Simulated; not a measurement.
Space group P6₃/mmc (No. 194); a = b = 3.6522 Å, c = 4.9272 Å, α = β = 90.00°, γ = 120.00°

```json
[
 {"atom": "Ni", "site": "2a", "symmetry": "-3m.", "x": "0.0000", "y": "0.0000", "z": "0.0000"},
 {"atom": "Ge", "site": "2c", "symmetry": "-6m2", "x": "0.3333", "y": "0.6667", "z": "0.2500"}
]
```

Problem. List all atoms of the conventional cell.

Solution. 4 atoms, in fractional coordinates:

| atom | x | y | z |
|---|---|---|---|
| Ni | 0.0000 | 0.0000 | 0.0000 |
| Ni | 0.0000 | 0.0000 | 0.5000 |
| Ge | 0.3333 | 0.6667 | 0.2500 |
| Ge | 0.6667 | 0.3333 | 0.7500 |

Relaxed structure: PBE, not spin-polarised, no dispersion term. This is a model phase: the elements were set into a structure type, and it need not exist. (spglib and pymatgen; tolerance 0.01 Å.)
